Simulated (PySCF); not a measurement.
C3H6O2Si, SMILES C[C@H]1O[SiH2]C1=O.

Coordinates come from a B3LYP-D3(BJ)/def2-SVP optimisation. The structure was generated by enumeration; whether it is a known compound was not checked.

Calculation: PBE/def2-TZVP (PySCF).

Isolated molecule, no solvent.

- total energy = -557.52066 hartree
- highest occupied level = -5.62 eV
- lowest empty level = -2.76 eV
- orbital gap = 2.86 eV
- dipole moment = 0.193 e·Å
- quadrupole, principal values (traceless, Buckingham form, about the centre of nuclear charge) = -10.83, 3.23, 7.60 D·Å
- mean static polarisability = 69.3 bohr³ (10.27 Å³)
- polarisability, principal values = 56.5, 63.5, 88.0 bohr³
